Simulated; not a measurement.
Subject: the energy of configuration A over configuration B. The value is E(A) − E(B).

Cell A: a stack of composition Sc2CO2 on the in-plane vectors of Sc (hcp, P6₃/mmc) (0001), but not a cut of that crystal, 5 atoms, hexagonal cell of 3.32 Å (9.5 Å²), symmetry P3m1 within 0.02 Å, 4.0 Å thick under 16 Å of vacuum, so it may be strained; planes from bottom to top: O | Sc | C | Sc | O, its two faces unlike (dipole correction applied); foreign atoms: two times O bound to 3 Sc at 2.04 Å; C bound to 6 Sc at 2.16–2.48 Å; a model cell; spin state with PBE: run without spin, k-point mesh 16×16×1.
```
CELL_PARAMETERS angstrom
      3.31781     0.00000     0.00000
      1.65890     2.87330     0.00000
      0.00000     0.00000    19.91117
ATOMIC_POSITIONS crystal
  O  0.00000 0.00000 0.39882
  Sc 0.66667 0.66667 0.43368
  C  0.33333 0.33333 0.51271
  Sc 0.00000 0.00000 0.56312
  O  0.33333 0.33333 0.59826
```

Cell B: a stack of composition Sc2CO2 on the in-plane vectors of Sc (hcp, P6₃/mmc) (0001), but not a cut of that crystal, 5 atoms, hexagonal cell of 3.32 Å (9.5 Å²), symmetry P-3m1 within 0.02 Å, 4.7 Å thick under 15 Å of vacuum, so it may be strained; planes from bottom to top: O | Sc | C | Sc | O; foreign atoms: two times O bound to 3 Sc at 2.04 Å; C bound to 6 Sc at 2.52 Å; a model cell; partly filled levels (a metallic host or states in the gap) with PBE; spin state with PBE: run without spin, k-point mesh 16×16×1.
```
CELL_PARAMETERS angstrom
      3.31781     0.00000     0.00000
      1.65890     2.87330     0.00000
      0.00000     0.00000    19.79888
ATOMIC_POSITIONS crystal
  O  0.00000 0.00000 0.38149
  Sc 0.66667 0.66667 0.41710
  C  0.33333 0.33333 0.50000
  Sc 0.00000 0.00000 0.58290
  O  0.66667 0.66667 0.61851
```

All numbers come from an electronic-structure code, plane waves with PAW, its PAW set soft_1, cutoff 420 eV, 500 eV for r2SCAN. The structures are at rest with PBE, within the held lattices; other levels are single points on them. Neutral cells; Fermi-Dirac smearing of at most 0.10 eV in the solids, energies taken to zero width. The lattices are those relaxed with PBE or held as stated, so at other levels the solids can be strained, which adds to the spread. A dispersion term (D3(BJ), or D4 for r2SCAN) was computed beside these levels and is taken off wherever the name lacks it. No zero-point or thermal terms. Cells are local rest points, mostly with their start's symmetry. No correction for cell size. Cell A has symmetry P3m1 within 0.02 Å and got no random move, so less symmetric positions, which may lie lower, weren't tried. Cell B has symmetry P-3m1 within 0.02 Å and got no random move, so less symmetric positions, which may lie lower, weren't tried.

What value does r2SCAN give?

-0.66 eV for A less B, so A lies lower.

How does the value move with the functional?


```json
[
 {"Functional": "PBE", "value (eV)": "-0.53", "less r2SCAN": "0.13"}
]
```

The levels shown span 0.13 eV, from r2SCAN (-0.66) to PBE (-0.53).
